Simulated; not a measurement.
**Habitual settings against a tight run: Cs₂TlCuF₆ (P1, 10 atoms in the cell)**

Self-consistent single point.

```
CELL_PARAMETERS angstrom
      0.00000     4.49045     4.49045
      4.49045     0.00000     4.49045
      4.49045     4.49045     0.00000
ATOMIC_POSITIONS crystal
  Cs 0.74983 0.75098 0.75433
  Cs 0.24698 0.24789 0.25003
  Tl 0.00348 0.99915 0.99795
  Cu 0.49994 0.50290 0.50141
  F  0.73503 0.26120 0.26955
  F  0.26634 0.73230 0.73015
  F  0.27000 0.73515 0.26566
  F  0.73083 0.27093 0.73106
  F  0.26719 0.26581 0.73379
  F  0.73038 0.73370 0.26607
```

Computed with PBEsol, default PAW files made with PBE (plane waves).

Base settings: basis.ecutwfc = 420 eV; kpoints.mp_grid.grid = 4 4 4; hamiltonian.xc = pbesol; hamiltonian.pseudopotentials = {kind: paw} (the program's default PAW files); scf.occupations.method = methfessel_paxton; scf.occupations.width = 0.1 eV.

Tight run (finer mesh or higher cutoff; not a proven limit): basis.ecutwfc: 420 eV → 590 eV; kpoints.mp_grid.grid: 4 4 4 → 6 6 6; scf.convergence.dr2_threshold: default (1e-07 eV) → 1e-09 eV. It gave Fermi level (on the code's own zero) 5.33 eV; pressure -3.25 GPa; largest force (vector length) 0.195 eV/Å.

Quick runs, as changes from the base:
- A: the base itself
- B: basis.ecutwfc: 420 eV → 210 eV; kpoints.mp_grid.grid: 4 4 4 → 2 2 2
- C: scf.occupations.method: methfessel_paxton → cold; scf.occupations.width: 0.1 eV → 0.5 eV; scf.convergence.dr2_threshold: default (1e-07 eV) → 0.001 eV
- D: basis.ecutwfc: 420 eV → 335 eV; kpoints.mp_grid.grid: 4 4 4 → 6 6 6; kpoints.mp_grid.shift: default → 0.5 0.5 0.5; scf.convergence.dr2_threshold: default (1e-07 eV) → 0.001 eV
- E: basis.ecutwfc: 420 eV → 210 eV; kpoints.mp_grid.shift: default → 0.5 0.5 0.5; scf.convergence.dr2_threshold: default (1e-07 eV) → 0.0001 eV

Energies are extrapolated to zero smearing width, which holds to low order in the width alone.

Dashes: time of B, C, E, under 30 s.

The count of work is k-points × plane waves × bands × iterations; it is no time. Core times come from one kind of shared machine and are given to one figure; runs under 30 s give none.

Pressures in the table are the program's without its Pulay estimate, at a fixed set of plane waves; the tight run's value above holds the estimate.

The starting cell comes from a database of computed structures (which also holds hypothetical and non-ambient phases and stackings), without a prior relaxation at this level. Its atoms were displaced at random from the sites of space group no. 225. Spin polarisation is off, so a magnetic state, if there is one, cannot be reached. In the base run, with a pressure of about -3 GPa the cell is away from its equilibrium volume at this level. The run gives no clean gap (levels at the Fermi energy touch, overlap or are partly filled at this smearing), which alone does not show that the compound is a metal.

| run | energy less tight (meV/atom) | pressure less tight (GPa) | largest miss in a force vector (eV/Å) | count of work / tight | core time / tight (rough) |
|---|---|---|---|---|---|
| A | 3.8 | -0.45 | 0.012 | 0.18 | 0.2 |
| B | 6806.9 | -230.16 | 1.073 | 0.019 | – |
| C | -0.1 | -0.76 | 0.188 | 0.089 | – |
| D | 133.1 | -9.39 | 0.026 | 0.22 | 0.5 |
| E | 6397.9 | -220.17 | 0.678 | 0.050 | – |

Among the runs at the tight run's level, the energy misses run from 0.1 to 6806.9 meV/atom.

Left out of this page: 1 run of the series outside the window shown, repeating another row's setting, or not comparable.

Keys are those of the program.
